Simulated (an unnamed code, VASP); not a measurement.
# SnTe2 in two plane-wave programs, part 2 of 2

One calculation is typed for both programs; each brings its own data sets. How far apart do they land? The cell is taken from a series of runs on this material, whose earlier steps may have relaxed, scaled, displaced or heated it; both programs get it as it stands.

VASP 6.6.1 and the unnamed code.

So far. Step 2 (VASP: single point, PBEsol, pair 1): The run ends at a pressure of 0.01 GPa, with forces up to 0.026 eV/Å.

## Step 5: VASP: single point, PBEsol, pair 2

Level of this step: PBEsol; plane waves and PAW (Sn_d, Te) (VASP).

A single point takes one fixed geometry, so differences don't come from the geometry; what else differs is listed under the comparison.

Contents of INCAR:

```
SYSTEM = SnTe2
PREC = Accurate
ENCUT = 400
EDIFF = 1E-06
NELM = 120
ISMEAR = 1
SIGMA = 0.2
LREAL = .FALSE.
ALGO = Normal
GGA = PS
NBANDS = 32
LORBIT = 11
LWAVE = .FALSE.
LCHARG = .FALSE.
ISIF = 2
LDIPOL = .TRUE.
IDIPOL = 3
DIPOL = 0.5 0.5 0.307
LVHAR = .TRUE.
LASPH = .TRUE.
GGA_COMPAT = .FALSE.
NELMDL = -8
KPAR = 2
```

Contents of POSCAR:

```
SnTe2
1.0
    3.7108259087      0.0000000000      0.0000000000
    0.0000000000      6.4273390120      0.0000000000
    0.0000000000      0.0000000000     32.5758524092
Sn Te
2 4
Direct
    0.0000000000      0.3333333333      0.3079319559
    0.5000000000      0.8333333333      0.3060197452
    0.5000000000      0.1613320543      0.3730950717
    0.0000000000      0.6720012791      0.3718303062
    0.5000000000      0.1720012791      0.2421213949
    0.0000000000      0.6613320543      0.2408566294
```

Contents of KPOINTS:

```
Automatic mesh
0
Gamma
10 6 1
0 0 0
```

PAW data sets: Sn_d and Te (PBE family, release 64).

Launch:

```console
$ mpirun -np 2 vasp_std
```

Numbers of over 12 decimals in the logs are rounded to 6 here.

The log of the run:

```text
[banner, memory and clock lines left out]
running    2 mpi-ranks, on    1 nodes
[...]
[... a notice as in an earlier step ...]

 LDA part: xc-table for (Slater+PW92), standard interpolation
 POSCAR, INCAR and KPOINTS ok, starting setup
[...]
entering main loop
       N       E                     dE             d eps       ncg     rms          rms(c)
DAV:   1     0.331024101071E+03    0.33102E+03   -0.18181E+04  2016   0.996E+02
DAV:   2     0.125371427325E+02   -0.31849E+03   -0.31379E+03  2064   0.238E+02
DAV:   3    -0.207067770551E+02   -0.33244E+02   -0.33007E+02  1936   0.941E+01
DAV:   4    -0.219559859205E+02   -0.12492E+01   -0.12469E+01  2064   0.214E+01
[...]
DAV:  24    -0.218428205807E+02   -0.23046E-05   -0.47090E-08  1200   0.682E-04    0.120E-04
DAV:  25    -0.218428224822E+02   -0.19016E-05   -0.33290E-08  1136   0.633E-04    0.695E-05
DAV:  26    -0.218428229418E+02   -0.45958E-06   -0.67144E-09  1160   0.438E-04
   1 F= -.21842823E+02 E0= -.21838600E+02  d E =-.126699E-01
```

Hardware: 2 MPI ranks of Intel Xeon 6975P-C (Granite Rapids), shared host.

Parts of OUTCAR (step 5):

```text
  Total        0.0838214      0.4065042     -0.2919178      0.0000000      0.0000000      0.0000000
  in kB        0.1728495      0.8382587     -0.6019683      0.0000000      0.0000000      0.0000000
  external PRESSURE =       0.1363800 kB  Pullay stress =       0.0000000 kB

 POSITION                                       TOTAL-FORCE (eV/Angst)
 -----------------------------------------------------------------------------------
      0.00000      2.14245     10.03115         0.000000      0.003898      0.022272
      1.85541      5.35612      9.96885         0.000000      0.003898     -0.022272
      1.85541      1.03694     12.15389         0.000000     -0.009382     -0.026756
      0.00000      4.31918     12.11269         0.000000      0.005485     -0.031775
      1.85541      1.10551      7.88731         0.000000      0.005485      0.031775
      0.00000      4.25061      7.84611         0.000000     -0.009382      0.026756
 -----------------------------------------------------------------------------------
    total drift:                                0.000000     -0.000005     -0.000129

  FREE ENERGIE OF THE ION-ELECTRON SYSTEM (eV)
  ---------------------------------------------------
  free  energy   TOTEN  =       -21.8428229418 eV

  energy  without entropy=      -21.8301529928  energy(sigma->0) =      -21.83859963

[... 2 parts as in an earlier step ...]

[... 1 further part left out ...]
[key lines of the parts left out:]
E-fermi :  -2.2266
```

The run ends at a pressure of 0.01 GPa, with forces up to 0.032 eV/Å.

## Step 6: unnamed code: single point, PBEsol, pair 2

The same cell, functional, mesh and smearing now go to the unnamed code, which takes its cutoff from its data sets.

The cell is taken from a series of runs on this material, whose earlier steps may have relaxed, scaled, displaced or heated it; both programs get it as it stands.

Contents of input.yaml:

```yaml
crystal:
  lattice:
    - [3.7108259087, 0.0, 0.0]
    - [0.0, 6.427339012, 0.0]
    - [0.0, 0.0, 32.5758524092]
  atoms:
    - { symbol: Sn, position: [0.0, 0.3333333333, 0.3079319559] }
    - { symbol: Sn, position: [0.5, 0.8333333333, 0.3060197452] }
    - { symbol: Te, position: [0.5, 0.1613320543, 0.3730950717] }
    - { symbol: Te, position: [0.0, 0.6720012791, 0.3718303062] }
    - { symbol: Te, position: [0.5, 0.1720012791, 0.2421213949] }
    - { symbol: Te, position: [0.0, 0.6613320543, 0.2408566294] }
  periodic: [true, true, false]
kpoints:
  mp_grid: { grid: [10, 6, 1] }
hamiltonian:
  xc: pbesol
  pseudopotentials: { kind: paw, paw: { folder: soft_1 }, xc_functional: pbe }
scf:
  occupations: { method: methfessel_paxton, width: 0.2 }
output:
  forces: true
  stress: true
  eigenvalues: true
```

Launch:

```console
$ dft run input.yaml --threads 4 --pin off --max-ram 16384MiB --backend cpu --events-out ev --progress --plain --runs-dir out
```

The log of the run:

```text
[...]
Crystal: 6 atoms, lattice volume = 776.958 Å³
Basis set: ecut = 420 eV, 15241 PW (Γ), exchange–correlation on 50×90×450 points (8 copies of the dense FFT grid, shifted against one another)
Bands: 56, of which v1, the nominal top of the filled ones, is band 46 counted from 1 (45 counted from 0)
Symmetry: 4 space group operations
[...]
k-points: 24 of 60 (time reversal used)
[...]
k-point 1: bands = [... 42 lower, -5.1545, -4.9315, -4.3205, -4.2787, -3.8646, -3.7468, -2.8685, -1.8383 (-1.8382°), ... 6 higher]
  k-point 2: bands = [... 42 lower, -5.5536, -5.0987, -4.8243, -4.6838, -4.0469, -3.8270, -2.7953, -1.9725, ... 6 higher]
  k-point 23: bands = [... 42 lower, -6.0568, -6.0568, -5.9762, -5.9762, -4.9912, -4.9912, -2.9042, -2.9042, ... 6 higher]
  ° read free of the cell's end (the report's vacuum.weakly_bound_levels)
[key lines of the parts left out:]
SCF converged after 8 iterations
Free energy (F): -39505.335932 eV
Fermi energy:    -4.894299 eV
P = ½ c Tr σ = 0.1648 N/m
```

The job ended after 38 s (4 threads of Arm Neoverse V1, shared host; peak memory 1.5 GiB).

## Step 7: Differences

What differs besides the data sets and the points named for the pairs above, as far as they apply: the data sets hold 92 valence electrons in the unnamed code (on its PAW soft_1 files) and 52 in VASP. Total energies have different zeros and are not compared.

The largest component of a force difference here is 11 meV/Å. Where the cell holds vacuum, a pressure given here is an average over it and none of the material.

## Step 8: unnamed code: single point, PBEsol, pair 3

With cell and atoms fixed, the geometry can't cause a difference; cores, projectors, grids and the points listed under the comparison can.

The cell is taken from a series of runs on this material, whose earlier steps may have relaxed, scaled, displaced or heated it; both programs get it as it stands.

input.yaml, the sections that differ from step 6:

```yaml
crystal:
  lattice:
    - [3.7108259087, 0.0, 0.0]
    - [0.0, 6.427339012, 0.0]
    - [0.0, 0.0, 32.5758524092]
  atoms:
    - { symbol: Sn, position: [0.0, 0.3333333333, 0.3122344299] }
    - { symbol: Sn, position: [0.5, 0.8333333333, 0.3017172712] }
    - { symbol: Te, position: [0.5, 0.1373262985, 0.3759407941] }
    - { symbol: Te, position: [0.0, 0.6960070348, 0.3689845838] }
    - { symbol: Te, position: [0.5, 0.1960070348, 0.2449671173] }
    - { symbol: Te, position: [0.0, 0.6373262985, 0.238010907] }
  periodic: [true, true, false]
# kpoints, hamiltonian, scf, output: as in step 6
```

The log of the run:

```text
[...]
Crystal: 6 atoms, lattice volume = 776.958 Å³
Basis set: ecut = 420 eV, 15241 PW (Γ), exchange–correlation on 50×90×450 points (8 copies of the dense FFT grid, shifted against one another)
Bands: 56, of which v1, the nominal top of the filled ones, is band 46 counted from 1 (45 counted from 0)
Symmetry: 4 space group operations
[...]
k-points: 24 of 60 (time reversal used)
[...]
k-point 1: bands = [... 42 lower, -5.1598, -5.1425, -4.2573, -4.2156, -3.8951, -3.6862, -2.8047, -1.8631 (-1.8631°), ... 6 higher]
  k-point 2: bands = [... 42 lower, -5.6738, -5.1542, -4.8815, -4.4523, -3.9964, -3.8372, -2.8118, -2.0289, ... 6 higher]
  k-point 23: bands = [... 42 lower, -6.0355, -6.0355, -5.9306, -5.9306, -4.9026, -4.9026, -2.9841, -2.9841, ... 6 higher]
  ° read free of the cell's end (the report's vacuum.weakly_bound_levels)
[key lines of the parts left out:]
SCF converged after 8 iterations
Free energy (F): -39505.377404 eV
Fermi energy:    -4.835456 eV
P = ½ c Tr σ = 0.6475 N/m
```

The job ended after 37 s (4 threads of Arm Neoverse V1, shared host; peak memory 1.5 GiB).

## Step 9: VASP: single point, PBEsol, pair 3

The same cell, functional, mesh and smearing now go to VASP, with its own data sets.

INCAR is that of step 5.

Contents of POSCAR:

```
SnTe2
1.0
    3.7108259087      0.0000000000      0.0000000000
    0.0000000000      6.4273390120      0.0000000000
    0.0000000000      0.0000000000     32.5758524092
Sn Te
2 4
Direct
    0.0000000000      0.3333333333      0.3122344299
    0.5000000000      0.8333333333      0.3017172712
    0.5000000000      0.1373262985      0.3759407941
    0.0000000000      0.6960070348      0.3689845838
    0.5000000000      0.1960070348      0.2449671173
    0.0000000000      0.6373262985      0.2380109070
```

KPOINTS is that of step 5.

Launch:

```console
$ mpirun -np 2 vasp_std
```

The log of the run:

```text
[... set-up lines as in an earlier step ...]
 entering main loop
       N       E                     dE             d eps       ncg     rms          rms(c)
DAV:   1     0.332753571575E+03    0.33275E+03   -0.18166E+04  2024   0.997E+02
DAV:   2     0.126726455322E+02   -0.32008E+03   -0.31510E+03  2056   0.240E+02
DAV:   3    -0.207122371446E+02   -0.33385E+02   -0.33105E+02  1920   0.946E+01
DAV:   4    -0.220025756360E+02   -0.12903E+01   -0.12863E+01  2056   0.218E+01
[...]
DAV:  24    -0.218846717877E+02   -0.20326E-05   -0.30948E-08  1184   0.516E-04    0.273E-04
DAV:  25    -0.218846735938E+02   -0.18062E-05   -0.24709E-08  1088   0.488E-04    0.129E-04
DAV:  26    -0.218846741314E+02   -0.53755E-06   -0.38473E-09  1080   0.285E-04
   1 F= -.21884674E+02 E0= -.21880245E+02  d E =-.132862E-01
```

Hardware: 2 MPI ranks of Intel Xeon 6975P-C (Granite Rapids), shared host.

Parts of OUTCAR (step 9):

```text
  Total        0.7871691      1.1401124     -0.3287502      0.0000000      0.0000000      0.0000000
  in kB        1.6232336      2.3510436     -0.6779209      0.0000000      0.0000000      0.0000000
  external PRESSURE =       1.0987854 kB  Pullay stress =       0.0000000 kB

 POSITION                                       TOTAL-FORCE (eV/Angst)
 -----------------------------------------------------------------------------------
      0.00000      2.14245     10.17130         0.000000     -0.079490      0.144476
      1.85541      5.35612      9.82870         0.000000     -0.079490     -0.144476
      1.85541      0.88264     12.24659         0.000000      0.033108     -0.027650
      0.00000      4.47347     12.01999         0.000000      0.046382     -0.051989
      1.85541      1.25980      7.98001         0.000000      0.046382      0.051989
      0.00000      4.09631      7.75341         0.000000      0.033108      0.027650
 -----------------------------------------------------------------------------------
    total drift:                                0.000000      0.000156     -0.000020

  FREE ENERGIE OF THE ION-ELECTRON SYSTEM (eV)
  ---------------------------------------------------
  free  energy   TOTEN  =       -21.8846741314 eV

  energy  without entropy=      -21.8713878988  energy(sigma->0) =      -21.88024539

[... 2 parts as in an earlier step ...]

[... 1 further part left out ...]
[key lines of the parts left out:]
E-fermi :  -2.1607
```

The run ends at a pressure of 0.11 GPa, with forces up to 0.16 eV/Å.

## Step 10: Comparison

What differs besides the data sets and the points named for the pairs above, as far as they apply: the data sets hold 92 valence electrons in the unnamed code (on its PAW soft_1 files) and 52 in VASP. Total energies have different zeros and are not compared.

Forces (eV/Å; atoms numbered as in POSCAR):

| atom | unnamed code x, y, z | VASP x, y, z |
| --- | --- | --- |
| Sn1 | 0.000, -0.081, 0.140 | 0.000, -0.079, 0.144 |
| Sn2 | 0.000, -0.081, -0.140 | 0.000, -0.079, -0.144 |
| Te3 | 0.000, 0.034, -0.038 | 0.000, 0.033, -0.028 |
| Te4 | 0.000, 0.047, -0.064 | 0.000, 0.046, -0.052 |
| Te5 | 0.000, 0.047, 0.064 | 0.000, 0.046, 0.052 |
| Te6 | 0.000, 0.034, 0.038 | 0.000, 0.033, 0.028 |

The forces differ by 5.4 meV/Å r.m.s., which is 8.8 % of the r.m.s. force of 0.061 eV/Å (both taken over all components). Where the cell holds vacuum, a pressure given here is an average over it and none of the material.

## Step 11: Summary of results

```yaml
r_m_s_force_difference_single_point_pbesol_pair_1: 5.4 meV/Å
r_m_s_force_difference_single_point_pbesol_pair_2: 5.3 meV/Å
r_m_s_force_difference_single_point_pbesol_pair_3: 5.4 meV/Å
```

**Reading.** The r.m.s. force difference is 5.4 meV/Å (single point, PBEsol, pair 3), within the 12 meV/Å picked in this series as the mark of a large difference. The data sets hold unlike numbers of valence electrons (92 in the unnamed code and 52 in VASP), so part of the differences may come from the potentials. 2 further pairs of this series are not shown here. How closely two codes agree says nothing of how well the functional describes the real material.

[Lines on the potential files, build, host, timing and source positions are cut from VASP's logs without a mark.]

[Logs are printed without paths, hosts, clocks, repeated set-up lines and the standing remarks that a program may print on its own settings, such as how far it seeks lower states.]

[Hosts, paths, dates, database ids (printed as entryN), source tags and the programs' standing remarks are cut or masked in the printed files.]

[VASP runs that did not converge can be left out without a line of their own.]
